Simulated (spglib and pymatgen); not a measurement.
Simulated powder pattern, Cu Kα, λ = 1.54184 Å (kinematic, ideal powder, no thermal factors, no anomalous dispersion; the 14 strongest lines at most, above 1 %, up to 2θ = 90°):

| 2θ (°) | I/Imax (%) |
|---|---|
| 23.74 | 31 |
| 24.42 | 100 |
| 24.66 | 31 |
| 25.00 | 89 |
| 25.64 | 57 |
| 25.75 | 82 |
| 26.17 | 29 |
| 28.56 | 48 |
| 32.98 | 27 |
| 33.93 | 35 |
| 35.75 | 29 |
| 37.01 | 62 |
| 45.43 | 54 |
| 52.24 | 27 |

Task: To which candidate does the pattern belong?
A. Nd4(TmS2)11, C2/m (No. 12), a = 38.8828 Å, b = 3.9162 Å, c = 11.2921 Å, α = γ = 90.00°, β = 91.41°
B. Tm3InS6, P2₁2₁2 (No. 18), a = 13.2591 Å, b = 16.4996 Å, c = 3.8228 Å, α = β = γ = 90.00°
C. LaTmS3, P2₁/m (No. 11), a = 11.0574 Å, b = 3.9933 Å, c = 21.5575 Å, α = γ = 90.00°, β = 101.31°
D. La4(TmS2)11, C2/m (No. 12), a = 39.1687 Å, b = 3.9552 Å, c = 11.3337 Å, α = γ = 90.00°, β = 91.39°

Result: C, LaTmS3, P2₁/m (No. 11), a = 11.0574 Å, b = 3.9933 Å, c = 21.5575 Å, α = γ = 90.00°, β = 101.31°

Other candidates: Tm3InS6, DFT-relaxed, Materials Project mp-1203475; La4(TmS2)11, DFT-relaxed, Materials Project mp-1204597; Nd4(TmS2)11, DFT-relaxed, Materials Project mp-1204447.

Structure: Materials Project mp-1199053, relaxed with DFT. Analysis: spglib and pymatgen, 0.01 Å.
